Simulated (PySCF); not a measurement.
Gas-phase reaction: InCl₃ + 3 F₂ → InF₃ + 3 ClF

Method: PySCF energies plus ideal-gas RRHO corrections (1 bar). † marks an energy on the PBE0/def2-TZVP geometry and frequencies. MP2 and CCSD(T) freeze the core. All species are closed-shell singlets. In: scalar-relativistic def2 core potential, no spin-orbit coupling. MP2 isn't extrapolated to the basis-set limit; its ΔH°(298 K) is -487.2 kJ in def2-SVP and -542.6 kJ in def2-TZVPP. CCSD(T) isn't extrapolated to the basis-set limit; its ΔH°(298 K) is -435.9 kJ in def2-SVP and -504.1 kJ in def2-TZVPP. The harmonic model lacks anharmonicity and excited electronic states, which grow with temperature; levels with a mode under 35 cm⁻¹ are left out. Soft modes under 120 cm⁻¹ make the harmonic entropy rough for InCl₃.

ΔH° and ΔS° at 298 K: BLYP/def2-TZVP† -527 kJ, 16 J/K; CCSD(T)/def2-TZVPP† -504 kJ, 16 J/K; M06-2X/def2-TZVP† -556 kJ, 16 J/K; MP2/def2-TZVPP† -543 kJ, 16 J/K; PBE/def2-TZVP† -504 kJ, 16 J/K.

Q: With the heat capacities included, give log10 K (1 bar) at 500, 1000, 1200, 1600, 2000 K from BLYP/def2-TZVP†, CCSD(T)/def2-TZVPP†, M06-2X/def2-TZVP†, MP2/def2-TZVPP†, PBE/def2-TZVP†.

A: 
```
T (K)  BLYP/def2-TZVP†  CCSD(T)/def2-TZVPP†  M06-2X/def2-TZVP†  MP2/def2-TZVPP†  PBE/def2-TZVP†
-----  ---------------  -------------------  -----------------  ---------------  --------------
500               55.9                 53.5               58.9             57.5            53.4
1000              28.4                 27.2               29.9             29.2            27.1
1200              23.8                 22.8               25.0             24.5            22.8
1600              18.1                 17.3               19.0             18.6            17.3
2000              14.6                 14.0               15.4             15.0            14.0
```
